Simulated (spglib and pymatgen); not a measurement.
Simulated powder pattern, Cu Kα, λ = 1.54184 Å (kinematic, ideal powder, no thermal factors, no anomalous dispersion; the 14 strongest lines at most, above 1 %, up to 2θ = 90°):

```json
[
 {"2θ (°)": "29.93", "I/Imax (%)": "4.9"},
 {"2θ (°)": "36.76", "I/Imax (%)": "5.1"},
 {"2θ (°)": "38.08", "I/Imax (%)": "4.9"},
 {"2θ (°)": "42.24", "I/Imax (%)": "92"},
 {"2θ (°)": "43.42", "I/Imax (%)": "100"},
 {"2θ (°)": "44.77", "I/Imax (%)": "13"},
 {"2θ (°)": "51.78", "I/Imax (%)": "8.3"},
 {"2θ (°)": "62.19", "I/Imax (%)": "24"},
 {"2θ (°)": "75.30", "I/Imax (%)": "7.6"},
 {"2θ (°)": "76.41", "I/Imax (%)": "5.6"},
 {"2θ (°)": "78.88", "I/Imax (%)": "20"},
 {"2θ (°)": "79.70", "I/Imax (%)": "12"},
 {"2θ (°)": "85.91", "I/Imax (%)": "4.0"},
 {"2θ (°)": "86.99", "I/Imax (%)": "6.7"}
]
```

Problem. Pick the candidate that matches the pattern.
(A) TiCl4, P2₁/c (No. 14), a = 9.8790 Å, b = 6.6060 Å, c = 9.8682 Å, α = γ = 90.00°, β = 102.07°
(B) TiNi, P-3 (No. 147), a = b = 7.2189 Å, c = 5.3125 Å, α = β = 90.00°, γ = 120.00°
(C) Ti5Ga4, P6₃/mcm (No. 193), a = b = 7.8341 Å, c = 5.4199 Å, α = β = 90.00°, γ = 120.00°
(D) TiO2, Pbca (No. 61), a = 5.1491 Å, b = 9.1942 Å, c = 5.4591 Å, α = β = γ = 90.00°

Solution. B, TiNi, P-3 (No. 147), a = b = 7.2189 Å, c = 5.3125 Å, α = β = 90.00°, γ = 120.00°

Other candidates: TiCl4, DFT-relaxed, Materials Project mp-30092; TiO2, DFT-relaxed, Materials Project mp-1840; Ti5Ga4, DFT-relaxed, Materials Project mp-30675.

The structure is the DFT-relaxed one (GGA, GGA+U or r2SCAN) of Materials Project entry mp-2716. By spglib and pymatgen, symprec 0.01 Å.
